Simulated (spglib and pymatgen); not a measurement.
```cif
data_Ce2Mn2Si2
_chemical_formula_sum 'Ce2 Mn2 Si2'
_space_group_name_H-M_alt 'P4/nmm :1'
_space_group_IT_number 129
_space_group_name_Hall 'P 4ab 2ab -1ab'
_cell_length_a 4.23953
_cell_length_b 4.23953
_cell_length_c 6.95247
_cell_angle_alpha 90.000
_cell_angle_beta 90.000
_cell_angle_gamma 90.000
loop_
_space_group_symop_operation_xyz
  'x, y, z'
  '-y+1/2, x+1/2, z'
  '-x, -y, z'
  'y+1/2, -x+1/2, z'
  'x+1/2, -y+1/2, -z'
  '-y, -x, -z'
  '-x+1/2, y+1/2, -z'
  'y, x, -z'
  '-x+1/2, -y+1/2, -z'
  'y, -x, -z'
  'x+1/2, y+1/2, -z'
  '-y, x, -z'
  '-x, y, z'
  'y+1/2, x+1/2, z'
  'x, -y, z'
  '-y+1/2, -x+1/2, z'
loop_
_atom_site_label
_atom_site_type_symbol
_atom_site_symmetry_multiplicity
_atom_site_Wyckoff_symbol
_atom_site_fract_x
_atom_site_fract_y
_atom_site_fract_z
_atom_site_occupancy
Ce1 Ce 2 c 0.00000 0.50000 0.32711 1
Mn1 Mn 2 a 0.00000 0.00000 0.00000 1
Si1 Si 2 c 0.50000 0.00000 0.20856 1
```

Task: Decompose the zone-centre vibrations into irreducible representations and say which are IR or Raman active.

Result: Point group 4/mmm, 6 atoms in the primitive cell, 18 modes. Γ = 2A1g + B1g + 3Eg + 3A2u + 3Eu. Acoustic: A2u + Eu. IR active: 2A2u + 2Eu. Raman active: 2A1g + B1g + 3Eg. Silent: none. (Labels as in phonopy's character tables, standard setting.)

Structure: Materials Project mp-505331, relaxed with DFT. Analysis: spglib and pymatgen, 0.01 Å.
